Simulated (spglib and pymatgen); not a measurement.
Space group I-43m (No. 217); a = b = c = 6.947 Å, α = β = γ = 90.00°

```
atom  site  symmetry       x       y       z
----  ----  --------  ------  ------  ------
Na      6b     -42.m  0.0000  0.0000  0.5000
P       2a      -43m  0.0000  0.0000  0.0000
S       8c       .3m  0.3292  0.3292  0.3292
```

Q: Do the factor-group analysis of the Γ-point phonons.

A: Point group -43m, 8 atoms in the primitive cell, 24 modes. Γ = A1 + E + 2T1 + 5T2. Acoustic: T2. IR active: 4T2. Raman active: A1 + E + 4T2. Silent: 2T1. (Labels as in phonopy's character tables, standard setting.)

The structure is the DFT-relaxed one (GGA, GGA+U or r2SCAN) of Materials Project entry mp-985584. (spglib and pymatgen; tolerance 0.01 Å.)
